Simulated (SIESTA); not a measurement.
A self-consistent single point of BaF₂ (P1, 3 atoms in the cell) with SIESTA.

Method: LDA PW92, numerical atomic orbitals DZP, PseudoDojo LDA standard norm-conserving potentials (rewritten from UPF to PSML) (SIESTA 5.4.2).

```
CELL_PARAMETERS angstrom
      0.00000     3.11287     3.11287
      3.11287     0.00000     3.11287
      3.11287     3.11287     0.00000
ATOMIC_POSITIONS crystal
  Ba 0.99158 0.99517 0.00269
  F  0.26049 0.24343 0.25520
  F  0.74793 0.76140 0.74210
```

Reference input (self-consistent single point, DFT, LDA PW92, numerical atomic orbitals DZP, PseudoDojo LDA standard norm-conserving potentials (rewritten from UPF to PSML)): XC.functional = LDA; XC.authors = PW92; potentials = PseudoDojo LDA standard; PAO.BasisSize = DZP; PAO.EnergyShift = 0.005 Ry; MeshCutoff = 300 Ry; kgrid.MonkhorstPack = 6 6 6; OccupationFunction = FD; ElectronicTemperature = 10 K; MaxSCFIterations = 150; SCF.Mixer.Method = Pulay; SCF.Mixer.Weight = 0.25. This run's input differs from it in these lines:

```diff
@@ -27,2 +27,3 @@
 PAO.EnergyShift              0.005 Ry
+PAO.Polarization.NonPerturbative true
 MeshCutoff                   300 Ry
```

Log, with long lists cut:

```
        iscf     Eharris(eV)        E_KS(eV)     FreeEng(eV)     dDmax    Ef(eV) dHmax(eV)
   scf:    1    -2101.655966    -2104.657613    -2104.657613  0.986349 -8.547729  7.484629
   scf:    2    -2107.257682    -2106.165876    -2106.165876  0.445626 -8.825621  2.909697
   scf:    3    -2106.489322    -2106.422420    -2106.422420  0.394365 -9.169065  0.249694
   scf:    4    -2106.415795    -2106.425137    -2106.425137  0.060600 -9.362154  0.418700
   scf:    5    -2106.320628    -2106.379970    -2106.379970  0.102040 -9.360309  1.219079
   scf:    6    -2106.450342    -2106.430861    -2106.430861  0.160892 -9.329355  0.012260
   scf:    7    -2106.430866    -2106.430864    -2106.430864  0.000896 -9.327361  0.007720
   scf:    8    -2106.430867    -2106.430866    -2106.430866  0.001225 -9.327721  0.000455
   scf:    9    -2106.430866    -2106.430866    -2106.430866  0.000052 -9.327755  0.000178
SCF Convergence by DM+H criterion
max |DM_out - DM_in|         :     0.0000524346
max |H_out - H_in|      (eV) :     0.0001779758
SCF cycle converged after 9 iterations

Using DM_out to compute the final energy and forces

siesta: E_KS(eV) =            -2106.4309

siesta: E_KS - E_eggbox =     -2106.4309

siesta: Atomic forces (eV/Ang):
     1    0.006848    0.119650    0.251664
     2    0.039716   -0.234033   -0.090733
     3   -0.045481    0.109766   -0.163108
   Tot    0.001083   -0.004616   -0.002176
   Max    0.251664
   Res    0.142595    sqrt( Sum f_i^2 / 3N )
   Max    0.251664    constrained

Stress tensor Voigt[x,y,z,yz,xz,xy] (kbar):       46.46       46.21       46.97       -1.33        4.19       -0.91
(Free)E + p*V (eV/cell)    -2108.1835
Target enthalpy (eV/cell)    -2106.4309

   [... lines left out ...]
siesta: FreeEng =     -2106.430866
siesta: Cell volume =         60.326879 Ang**3
siesta:         -46.54589539        -38.33815155  kBar
   [... lines left out ...]
              0.000   0.000   0.007   0.000   0.007
   3  7.671   1.960  -0.047   2.276   2.276   2.278  -0.362  -0.362  -0.363
              0.000   0.000   0.007   0.000   0.007

mulliken: Qtot =       24.000

Mulliken Atomic Populations:
Atom #   charge [q] valence [e]  Species
     1     1.342980    8.657020  Ba
     2    -0.671561    7.671561  F
     3    -0.671419    7.671419  F
 Total    -0.000000
```

The run converged in 9 iterations. Against the reference run the free energy falls by 96.1 meV/atom, the pressure goes from -3.51 to -4.65 GPa, the largest force goes from 0.293 to 0.279 eV/Å and the gap on the mesh goes from 5.749 to 5.839 eV.

The starting cell comes from a database of computed structures (which also holds hypothetical and non-ambient phases and stackings), without a prior relaxation at this level. Its atoms were displaced at random from the sites of space group no. 225. Values carry the incompleteness of an atom-centred basis. The basis of the alkali or alkaline-earth atoms may lack their empty d shell, which can raise the gap. With a pressure of about -5 GPa the cell is away from its equilibrium volume at this level.
